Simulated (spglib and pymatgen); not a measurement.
Space group Pm-3m (No. 221); a = b = c = 4.2619 Å, α = β = γ = 90.00°

| atom | site | symmetry | x | y | z |
|---|---|---|---|---|---|
| La | 1a | m-3m | 0.0000 | 0.0000 | 0.0000 |
| B | 1b | m-3m | 0.5000 | 0.5000 | 0.5000 |
| Rh | 3c | 4/mm.m | 0.0000 | 0.5000 | 0.5000 |

In a 2×2×2 supercell of the conventional cell, repeated periodically, the B atom at (0.5000, 0.5000, 0.5000) of the first cell is replaced by Sc; no atom relaxes.

Problem. Which space group has the crystal after this change?

Solution. Cubic, point group m-3m (order 48, from 48), Pearson symbol cP40. Geometry alone; nothing is said of energy. Sites in one of the equivalent settings:

Space group Pm-3m (No. 221); a = b = c = 8.524 Å, α = β = γ = 90.00°

```csv
atom,site,symmetry,x,y,z
La,8g,.3m,0.2500,0.2500,0.2500
Sc,1a,m-3m,0.0000,0.0000,0.0000
B,3d,4/mm.m,0.0000,0.0000,0.5000
B,3c,4/mm.m,0.0000,0.5000,0.5000
B,1b,m-3m,0.5000,0.5000,0.5000
Rh,6e,4m.m,0.0000,0.0000,0.2500
Rh,12h,mm2..,0.0000,0.2500,0.5000
Rh,6f,4m.m,0.2500,0.5000,0.5000
```

Structure: Materials Project mp-3088, relaxed with DFT. Worked out with spglib and pymatgen to 0.01 Å.
